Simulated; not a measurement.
Input for the program: R-wB97X-V/def2-TZVPP on C2H6O2Si (SMILES O=C[SiH2]CO).

Input for the program:
```yaml
crystal:
  periodic: [false, false, false]
  atoms:
    - {symbol: O, position_ang: [1.01295364, -1.82448131, -0.28674568]}
    - {symbol: C, position_ang: [1.52543647, -0.72317064, -0.29436723]}
    - {symbol: Si, position_ang: [0.47474842, 0.86958876, 0.00528031]}
    - {symbol: C, position_ang: [-1.32312012, 0.28690467, -0.00078096]}
    - {symbol: O, position_ang: [-1.48405287, -0.81294027, 0.89843587]}
    - {symbol: H, position_ang: [2.62142871, -0.65032502, -0.47926090]}
    - {symbol: H, position_ang: [0.80290144, 1.83827661, -1.07186956]}
    - {symbol: H, position_ang: [0.89610698, 1.42925267, 1.31107774]}
    - {symbol: H, position_ang: [-1.99172483, 1.07900654, 0.34105068]}
    - {symbol: H, position_ang: [-1.63960490, 0.02746892, -1.01952004]}
    - {symbol: H, position_ang: [-0.89507293, -1.51958093, 0.59669977]}
basis:
  gaussian:
    orbitals: def2-TZVPP
hamiltonian:
  xc: {name: wB97X-V}
scf: {lower_state_search: off}
```

Question: What total energy does the run end on?

Answer: -519.7124 hartree.

Question: How many basis functions does it have, and what does it roughly cost on one machine?

Answer: 250 functions; about 10 core-seconds (a rough figure).
